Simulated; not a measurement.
Job for H5NO3Zr, SMILES [NH2][Zr]([OH])([OH])[OH], multiplicity 1, PBE/def2-SVPD. The structure is a stationary point at B3LYP-D3(BJ)/def2-SVP. The spin state was assumed, not searched. The structure was generated by enumeration; whether it is a known compound was not checked. The def2 effective core potentials stand for the cores of Zr; spin–orbit coupling is left out. The values are those of a single conformer.

Input for the program:
```yaml
crystal:
  periodic: [false, false, false]
  atoms:
    - {symbol: Zr, position_ang: [0.02095457, 0.02751633, -0.00000001]}
    - {symbol: O, position_ang: [1.01385443, 0.31513503, 1.64274955]}
    - {symbol: H, position_ang: [1.47886635, 0.70334878, 2.38519309]}
    - {symbol: O, position_ang: [1.01385443, 0.31513337, -1.64274987]}
    - {symbol: H, position_ang: [1.47886635, 0.70334637, -2.38519381]}
    - {symbol: O, position_ang: [-1.53289633, 1.19978880, -0.00000061]}
    - {symbol: H, position_ang: [-2.44412121, 1.49632691, -0.00000075]}
    - {symbol: N, position_ang: [-0.55155732, -1.94418332, 0.00000099]}
    - {symbol: H, position_ang: [-0.72469657, -2.51742436, 0.82511828]}
    - {symbol: H, position_ang: [-0.72469657, -2.51742519, -0.82511573]}
basis:
  gaussian:
    orbitals: def2-SVPD
hamiltonian:
  xc: {name: PBE}
```

Program output:

```
WARN dft: RAYON_NUM_THREADS=1 ignored (pool sized by the plan → 1); use --threads N
Functional definition: PBE
integrals: 0.09 GiB planned
1328 factors; their error is unknown
mean field: 0.63 GiB planned
mean field evaluation 1: about -8957.2801 eV, gradient 1.3e2 eV
mean field evaluation 2: about -8726.5488 eV, gradient 3.2e2 eV
mean field evaluation 4: about -8984.0277 eV, gradient 3.3e1 eV
mean field evaluation 8: about -8986.5191 eV, gradient 5.1e-1 eV
mean field evaluation 16: about -8986.4760 eV, gradient 2.2e-4 eV
mean field -8986.47600041 eV, -330.2469017627 hartree, gradient 4.8e-5 eV, S^2 0.000000; 0 other end points of the search recorded, 0 dependent functions left out
reference -8986.47606842 eV, -330.2469042621 hartree; 24, 24 occupied and 139, 139 virtual orbitals, 1328 factors
Total energy: -8986.47606842 eV, -330.2469042621 hartree
```

The calculation finished and met its thresholds.
